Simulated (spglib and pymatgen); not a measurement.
Space group Fm-3c (No. 226); a = 12.0599 Å, b = 12.0599 Å, c = 12.0599 Å, α = 90.00°, β = 90.00°, γ = 90.00°

```json
[
 {"atom": "La", "site": "8a", "symmetry": "432", "x": "0.2500", "y": "0.2500", "z": "0.2500"},
 {"atom": "Zn", "site": "8b", "symmetry": "m-3.", "x": "0.0000", "y": "0.0000", "z": "0.0000"},
 {"atom": "Zn", "site": "96i", "symmetry": "m..", "x": "0.0000", "y": "0.1208", "z": "0.1787"}
]
```

Problem. Decompose the zone-centre vibrations into irreducible representations and say which are IR or Raman active.

Solution. Point group m-3m, 28 atoms in the primitive cell, 84 modes. Γ = 2A1g + 2A2g + 4Eg + 5T1g + 4T2g + A1u + A2u + 2Eu + 7T1u + 6T2u. Acoustic: T1u. IR active: 6T1u. Raman active: 2A1g + 4Eg + 4T2g. Silent: 2A2g + 5T1g + A1u + A2u + 2Eu + 6T2u. (Labels as in phonopy's character tables, standard setting.)

Problem. Which tensor components does the point group allow?

Solution. 
| Property | Result |
|---|---|
| Point group | m-3m |
| Centre of inversion | yes |
| Chiral (Sohncke) group | no |
| Spontaneous polarisation | forbidden |
| Dielectric tensor | 1 independent; non-zero ε11, ε22, ε33 |
| Piezoelectric tensor | all zero |
| Elastic tensor | 3 independent; non-zero C11, C12, C13, C22, C23, C33, C44, C55, C66 |

(Cartesian frame: a along x, b in the xy plane; Voigt indices.)

Structure: Materials Project mp-1193170, relaxed with DFT. (spglib and pymatgen; tolerance 0.01 Å.)
